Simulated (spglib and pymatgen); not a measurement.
Simulated powder pattern, Fe Kα, λ = 1.93735 Å (kinematic, ideal powder, no thermal factors, no anomalous dispersion; the 14 strongest lines at most, above 1 %, up to 2θ = 90°):

```json
[
 {"2θ (°)": "19.61", "I/Imax (%)": "26"},
 {"2θ (°)": "22.29", "I/Imax (%)": "64"},
 {"2θ (°)": "31.45", "I/Imax (%)": "97"},
 {"2θ (°)": "37.33", "I/Imax (%)": "54"},
 {"2θ (°)": "37.82", "I/Imax (%)": "100"},
 {"2θ (°)": "38.89", "I/Imax (%)": "43"},
 {"2θ (°)": "45.49", "I/Imax (%)": "19"},
 {"2θ (°)": "49.98", "I/Imax (%)": "30"},
 {"2θ (°)": "50.57", "I/Imax (%)": "18"},
 {"2θ (°)": "50.84", "I/Imax (%)": "61"},
 {"2θ (°)": "55.98", "I/Imax (%)": "20"},
 {"2θ (°)": "56.35", "I/Imax (%)": "33"},
 {"2θ (°)": "60.25", "I/Imax (%)": "35"},
 {"2θ (°)": "70.03", "I/Imax (%)": "17"}
]
```

Q: Which structure gives this pattern?
A. Mg3Mn5(BO4)4, P1 (No. 1), a = 3.2415 Å, b = 9.3944 Å, c = 9.5001 Å, α = 89.99°, β = 85.84°, γ = 89.82°
B. Ba3MgSb2O9, P6₃/mmc (No. 194), a = b = 5.9339 Å, c = 14.6584 Å, α = β = 90.00°, γ = 120.00°
C. Ba4B2N4O, Cmce (No. 64), a = 15.9079 Å, b = 7.3852 Å, c = 7.4195 Å, α = β = γ = 90.00°
D. Ba2Mg(BO2)6, R-3, hexagonal axes (No. 148), a = b = 7.1494 Å, c = 17.0626 Å, α = β = 90.00°, γ = 120.00°

A: D, Ba2Mg(BO2)6, R-3, hexagonal axes (No. 148), a = b = 7.1494 Å, c = 17.0626 Å, α = β = 90.00°, γ = 120.00°

Other candidates: Ba3MgSb2O9, DFT-relaxed, Materials Project mp-16978; Mg3Mn5(BO4)4, DFT-relaxed, Materials Project mp-770722; Ba4B2N4O, DFT-relaxed, Materials Project mp-553990.

Structure: Materials Project mp-1019528, relaxed with DFT. (spglib and pymatgen; tolerance 0.01 Å.)
